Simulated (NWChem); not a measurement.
Species: C3H6Si; SMILES C#CC[SiH3]

Results from NWChem. Medium grid unless said otherwise, to which SCAN and Minnesota functionals are sensitive. Geometry: optimised at B3LYP/6-31G* (spherical d). Total energies of different functionals are on different scales.

```csv
level,energy (Ha),highest occupied level (eV),orbital gap (eV),dipole (D),relative time
PBE/def2-TZVP,-407.0786,-6.32,5.95,0.72,1
B3LYP/def2-TZVP,-407.4274,-7.26,7.48,0.70,2
r2SCAN/def2-TZVP,-407.2919,-6.52,6.58,0.74,1
Hartree-Fock/def2-TZVP,-406.0157,-10.12,13.24,0.68,1
CAM-B3LYP/def2-TZVP,-407.3329,-8.82,10.16,0.70,7
PW6B95/def2-TZVP,-407.8104,-7.56,8.00,0.69,1
```

Relative times are rough (shared machine, one core).
